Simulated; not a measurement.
Unnamed-code run on MnSi2 (P6/mmm, 3 atoms in the cell): self-consistent single point.

Computed with PBE (plane waves, PAW; the unnamed code).

```xyz
3
Lattice="4.2141 0.0000 0.0000 -2.1070 3.6495 0.0000 0.0000 0.0000 4.5628" Properties=species:S:1:pos:R:3 pbc="T T T"
Mn     0.0000     0.0000     0.0000
Si     0.0000     2.4330     2.2814
Si     2.1070     1.2165     2.2814
```
Moments meant for the start (each program seeds them in its own way; μB, in the order of the atoms Mn Si Si): 4.0 0.0 0.0.

Reference input (self-consistent single point, DFT, PBE, plane waves, default PAW files): basis.ecutwfc = 420 eV; kpoints.mp_grid.grid = 7 7 6; hamiltonian.xc = pbe; hamiltonian.pseudopotentials = {kind: paw} (the program's default PAW files); magnetization.spin_polarized = true; scf.occupations.method = methfessel_paxton; scf.occupations.width = 0.1 eV. This run's input differs from it in these lines:

Input for the unnamed code:
```diff
@@ -13,3 +13,3 @@
 kpoints:
-  mp_grid: { grid: [7, 7, 6] }
+  mp_grid: { grid: [9, 9, 7] }
 hamiltonian:
@@ -20,3 +20,3 @@
 scf:
-  occupations: { method: methfessel_paxton, width: 0.1 eV }
+  occupations: { method: methfessel_paxton, width: 0.3 eV }
 output:
```

Log, with long lists cut:

```
SCF iter   1: F=—  HF=-5167.714176 eV  |F-HF|=—  |Δ(HF+E_count)|=         —  Δρ=4.09e-2 (↑4.09e-2 ↓2.86e-2)  dr2=7.62e-1  dr2_m=6.61e-1  M=4.538 μB ∫|m|=4.817 μB  β_m=0.30  ethr=3.10e-3  ⟨swp⟩=5.1  Hψ=8317  notcnv=0
Mixer restart at iter 1: flushing history
all-band conjugate gradients solve this SCF's bands
preconditioner: auto → Kerker (q_TF=auto, 2.265 Å⁻¹)
spin=Collinear: Kerker preconditioning applied to the charge; magnetization (m = ρ↑ − ρ↓) channel mixes plain (no charge-response kernel on spin).
   [... lines left out ...]
SCF iter  11: F=—  HF=-5167.725650 eV  |F-HF|=—  |Δ(HF+E_count)|=   1.02e-5  S|Δr|=    0.00e0  Δρ=1.41e-5 (↑1.41e-5 ↓1.10e-5)  dr2=4.84e-7  dr2_m=1.21e-8  M=4.343 μB ∫|m|=4.904 μB  β_m=0.91  ethr=1.51e-8  ⟨swp⟩=2.0  Hψ=2449  notcnv=0  defer=13
SCF iter  12: F=-5167.725650 eV  HF=-5167.725650 eV  |F-HF|=2.03e-8  |Δ(HF+E_count)|=   2.89e-8  S|Δr|=    0.00e0  Δρ=4.18e-6 (↑3.33e-6 ↓4.18e-6)  dr2=3.95e-8  dr2_m=1.55e-9  M=4.343 μB ∫|m|=4.904 μB  ethr=4.35e-10  ⟨swp⟩=3.5  Hψ=6549  notcnv=0
SCF 1 converged in 12 iterations: F = -5167.725650 eV  dr2 = 3.95e-8
Stability not checked (fill_not_monotonic)
Magnetization: 4.3432 μB (13.6716 up, 9.3284 down)
Absolute magnetization: 4.9047 μB (∫|ρ↑−ρ↓|, with the PAW one-centre terms)
Spin contamination: 0.3185 ħ² per cell (⟨S²⟩ above its minimum at these occupations)
Per-site moments (μB) at R_I (Å): [(4.503559772526085, 1.3758214515999976), (-0.04823606990159871, 1.003613059024226), (-0.04823606990159869, 1.003613059024226)]
Free energy (F): -5167.725650 eV
Internal energy: -5167.731067 eV  (E = F + TS)
E sigma→0 (E₀):  -5167.727004 eV
Entropy (-TS):   0.005417 eV (1.806 meV/atom)
   [... lines left out ...]
Fermi energy:    6.533736 eV
   [... lines left out ...]
  atom   1  Mn    -0.00000000    -0.00000000     0.00000000
   [... zero for the other atoms too ...]
--- Stress (GPa, compression-positive) ---
      -10.376717      -0.000000       0.000000
       -0.000000     -10.376717       0.000000
        0.000000       0.000000     -12.296577
  P = ⅓ Tr σ = -11.0167 GPa (-110.167 kbar)
  The stress holds the Pulay correction. Without it, at fixed plane waves, as pw.x and ABINIT print it: P = -11.0443 GPa
```

The run converged in 12 iterations. Against the reference run the free energy rises by 5.9 meV/atom, the pressure hardly changes (-10.98 to -11.02 GPa) and the size of the net moment goes from 1.51 to 1.45 μB/atom.

The starting cell was generated: these elements placed on a structure prototype, without a prior relaxation; it need not be a known phase or ordering of this composition. With one magnetic atom in the cell only a parallel order is possible. With a pressure of about -11 GPa the cell is away from its equilibrium volume at this level. The unnamed code's pressure includes its estimate of the finite-basis (Pulay) stress.
